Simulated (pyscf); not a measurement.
## Four-centre exchange: HO–SiH₂–OH (SMILES O[SiH2]O) + H₂S (SMILES S) → HO–SiH(OH)–SH (SMILES O[SiH](O)S) + H₂ (SMILES [H][H])

Gas phase, singlet surface, charge 0. Bonds broken: Si1–H4, S8–H9. Bonds formed: Si1–S8, H4–H9. Structures and frequencies: ωB97X-D3(BJ)/def2-SVP in PySCF.

Transition state (Å):

```xyz
10

Si    -0.8658    -0.5110     0.1872
O      0.0827     0.8362     0.3820
O      0.3939    -1.6333     0.2860
H     -1.1298    -1.0812    -1.4151
H     -1.9044    -1.1174     1.0522
H      0.9919     0.5643     0.5715
H      0.1372    -2.5552     0.3881
S     -2.6285     0.9414    -0.6131
H     -1.7716    -0.3682    -1.3743
H     -1.8037     1.8515    -1.1663
```

One imaginary mode, 1075i cm⁻¹; descent along it reached the two sides named.

```csv
bond,change,reactant side (Å),saddle,product side
Si1–H4,breaks,1.478,1.721,4.0
S8–H9,breaks,1.346,1.740,3.0
Si1–S8,forms,3.6,2.420,2.144
H4–H9,forms,3.1,0.960,0.762
```

Electronic energies relative to the separated reactants (kcal/mol):

| level | barrier | reaction energy | reverse barrier |
|---|---|---|---|
| ωB97X-D3(BJ)/def2-TZVP | 40.6 | -14.3 | 54.9 |
| PBE/def2-TZVP | 33.9 | -11.9 | 45.8 |
| r²SCAN/def2-TZVP | 35.6 | -13.4 | 49.1 |
| B3LYP-D3(BJ)/def2-TZVP | 41.3 | -11.6 | 52.8 |
| PBE0-D3(BJ)/def2-TZVP | 36.3 | -12.6 | 48.9 |
| M06-2X/def2-TZVP | 42.0 | -13.0 | 55.0 |
| ωB97M-D3(BJ)/def2-TZVP | 42.4 | -11.2 | 53.6 |
| HF/def2-TZVP | 65.5 | -6.2 | 71.7 |

With ωB97M-D3(BJ)/def2-TZVP energies and thermal terms (ideal gas, 1 atm, RRHO with modes under 100 cm⁻¹ raised to 100, one conformer, R ln 2 for chiral ones without a mode under 150 cm⁻¹), in kcal/mol:

| T (K) | ΔH‡ | ΔG‡ | ΔH | ΔG |
|---|---|---|---|---|
| 298 | 41.9 | 53.3 | -12.8 | -10.8 |
| 600 | 42.1 | 64.8 | -11.4 | -9.3 |
| 900 | 42.8 | 76.0 | -10.5 | -8.5 |
| 1200 | 43.5 | 87.0 | -9.8 | -8.0 |

This is the saddle that the search found; another between the same sides may lie lower.
